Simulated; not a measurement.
Species: bromo(trihydroxy)silane, sum formula H3SiO3Br (charge 0, singlet). 
Coordinates optimised at B3LYP-D3(BJ)/def2-TZVP:
```xyz
8

Si     0.2120    -0.2105    -0.8024
Br    -0.3440     0.3416     1.3022
O      0.9340     1.0566    -1.5165
O     -1.1300    -0.6090    -1.6250
O      1.2306    -1.4746    -0.7742
H      0.4831     1.9049    -1.5170
H     -1.7120    -1.2813    -1.2612
H      2.0259    -1.4149    -0.2386
```

Basis-set convergence of Hartree-Fock and MP2 correlation energies (hartree) with the program. Cores are frozen in the correlated levels unless marked. No spin-orbit coupling. The frozen core is the preceding noble-gas configuration, with the filled d and f shells of earlier blocks. No relativistic terms.

```tsv
basis	functions	E(HF)	E(corr, MP2)
def2-SVPD	158	-3087.33285	-0.80913
def2-TZVPPD	276	[?]	[?]
```

**Question.** What belongs in the gaps?

**Answer.** 
- def2-TZVPPD, E(HF): -3088.03443
- def2-TZVPPD, E(corr, MP2): -0.99877
